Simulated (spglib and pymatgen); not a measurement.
```yaml
crystal:
  lattice:
    - [9.97988, 0.00000, 0.00000]
    - [0.00000, 5.80623, 0.00000]
    - [-0.07539, 0.00000, 5.08367]
  atoms:
    - { symbol: Na, position: [0.50000, 0.31317, 0.25000] }
    - { symbol: Na, position: [0.50000, 0.68683, 0.75000] }
    - { symbol: Cr, position: [0.00000, 0.35217, 0.25000] }
    - { symbol: Cr, position: [0.00000, 0.64783, 0.75000] }
    - { symbol: W, position: [0.76615, 0.82533, 0.23676] }
    - { symbol: W, position: [0.23385, 0.17467, 0.76324] }
    - { symbol: W, position: [0.23385, 0.82533, 0.26324] }
    - { symbol: W, position: [0.76615, 0.17467, 0.73676] }
    - { symbol: O, position: [0.87652, 0.87592, 0.92040] }
    - { symbol: O, position: [0.12348, 0.12408, 0.07960] }
    - { symbol: O, position: [0.12348, 0.87592, 0.57960] }
    - { symbol: O, position: [0.87652, 0.12408, 0.42040] }
    - { symbol: O, position: [0.67196, 0.90852, 0.55012] }
    - { symbol: O, position: [0.32804, 0.09148, 0.44988] }
    - { symbol: O, position: [0.32804, 0.90852, 0.94988] }
    - { symbol: O, position: [0.67196, 0.09148, 0.05012] }
    - { symbol: O, position: [0.89314, 0.62108, 0.40889] }
    - { symbol: O, position: [0.10686, 0.37892, 0.59111] }
    - { symbol: O, position: [0.10686, 0.62108, 0.09111] }
    - { symbol: O, position: [0.89314, 0.37892, 0.90889] }
    - { symbol: O, position: [0.64692, 0.37606, 0.61956] }
    - { symbol: O, position: [0.35308, 0.62394, 0.38044] }
    - { symbol: O, position: [0.35308, 0.37606, 0.88044] }
    - { symbol: O, position: [0.64692, 0.62394, 0.11956] }
```

Question: Compute the reciprocal basis b1, b2, b3 (a_i·b_j = 2π δ_ij).

Answer: rows in 1/Å:
```
0.6296  0.0000  0.0093
0.0000  1.0821  0.0000
0.0000  0.0000  1.2360
```

Zone volume 0.8421 Å⁻³.

Question: Reduce the Γ-centred 4×6×7 Monkhorst–Pack mesh by symmetry and time reversal: how many points are left?

Answer: 60 of 168.

Coordinates from mp-18851 of the Materials Project (computed, not measured). (spglib and pymatgen; tolerance 0.01 Å.)
